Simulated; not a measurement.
Unnamed-code run on a (111) slab of Pb (cut from a parent of space group no. 225; 4 atoms in the cell): self-consistent single point.

Method: PBE (plane waves, PAW; the unnamed code).

```
Pb
1.0
    3.48968     0.00000     0.00000
    1.74484     3.02215     0.00000
    0.00000     0.00000    22.54792
Pb
4
Direct
  0.66667   0.66667   0.31045
  0.00000   0.00000   0.43682
  0.33333   0.33333   0.56318
  0.66667   0.66667   0.68955
```

Reference input (self-consistent single point, DFT, PBE, plane waves, default PAW files): basis.ecutwfc = 30.9 Ry; kpoints.mp_grid.grid = 10 10 1; hamiltonian.xc = pbe; hamiltonian.pseudopotentials = {kind: paw} (the program's default PAW files); scf.occupations.method = gaussian; scf.occupations.width = 0.0073 Ry. This run's input differs from it in these lines:

Input for the unnamed code:
```diff
@@ -12,3 +12,3 @@
 basis:
-  ecutwfc: 30.9 Ry
+  ecutwfc: 15.4 Ry
 kpoints:
```

Log, with long lists cut:

```
SCF iter   1: F=—  HF=-47611.480909 eV  |F-HF|=—  |Δ(HF+E_count)|=         —  Δρ=3.83e-2  dr2=1.75e0  ethr=1.77e-3  ⟨swp⟩=7.8  Hψ=2126  notcnv=0
all-band conjugate gradients solve this SCF's bands
preconditioner: auto → LDOS
SCF iter   2: F=—  HF=-47611.044997 eV  |F-HF|=—  |Δ(HF+E_count)|=   4.36e-1  Δρ=1.70e-2  dr2=5.89e-1  ethr=1.77e-3  ⟨swp⟩=3.0  Hψ=1096  notcnv=0  defer=24
   [... lines left out ...]
SCF iter   4: F=—  HF=-47610.756148 eV  |F-HF|=—  |Δ(HF+E_count)|=   3.61e-4  Δρ=2.62e-4  dr2=4.24e-4  ethr=3.99e-6  ⟨swp⟩=2.0  Hψ=877  notcnv=0  defer=24
SCF iter   5: F=—  HF=-47610.756067 eV  |F-HF|=—  |Δ(HF+E_count)|=   8.12e-5  Δρ=6.48e-5  dr2=2.52e-5  ethr=7.57e-7  ⟨swp⟩=2.1  Hψ=842  notcnv=0  defer=24
SCF iter   6: F=—  HF=-47610.756160 eV  |F-HF|=—  |Δ(HF+E_count)|=   9.24e-5  Δρ=1.65e-5  dr2=1.93e-6  ethr=4.50e-8  ⟨swp⟩=2.9  Hψ=896  notcnv=0  defer=24
SCF iter   7: F=-47610.756160 eV  HF=-47610.756159 eV  |F-HF|=5.01e-7  |Δ(HF+E_count)|=   4.22e-7  Δρ=3.35e-6  dr2=3.15e-8  ethr=1.79e-10  ⟨swp⟩=9.4  Hψ=2845  notcnv=0
SCF 1 converged in 7 iterations: F = -47610.756160 eV  dr2 = 3.15e-8
Free energy (F): -47610.756160 eV
Internal energy: -47610.742772 eV  (E = F + TS)
E sigma→0 (E₀):  -47610.749466 eV
Entropy (-TS):   -0.013388 eV (-3.347 meV/atom)
Fermi energy:    3.837077 eV
--- Forces (eV/Å), atoms counted from 1 ---
  atom   1  Pb     0.00000000     0.00000000    -0.02033284
  atom   2  Pb    -0.00000000    -0.00000000    -0.18561434
  atom   3  Pb     0.00000000     0.00000000     0.18561434
  atom   4  Pb    -0.00000000    -0.00000000     0.02033284
--- Stress (GPa, compression-positive) ---
        0.568557       0.000000      -0.000000
        0.000000       0.568557       0.000000
        0.000000       0.000000       0.359223
  P = ⅓ Tr σ = 0.4988 GPa (4.988 kbar)
  The stress holds the Pulay correction. Without it, at fixed plane waves, as pw.x and ABINIT print it: P = -55.3118 GPa
```

The run converged in 7 iterations. Against the reference run the free energy goes up by 3.64 eV/atom and the largest force goes from 0.210 to 0.186 eV/Å.

The starting cell has typed, rounded lattice constants, without a prior relaxation at this level. The slab is cut from that crystal, and its faces are unrelaxed. Its lattice was rescaled by up to half a per cent. Spin-orbit coupling is off. The cutoff lies below the one recommended for these files.
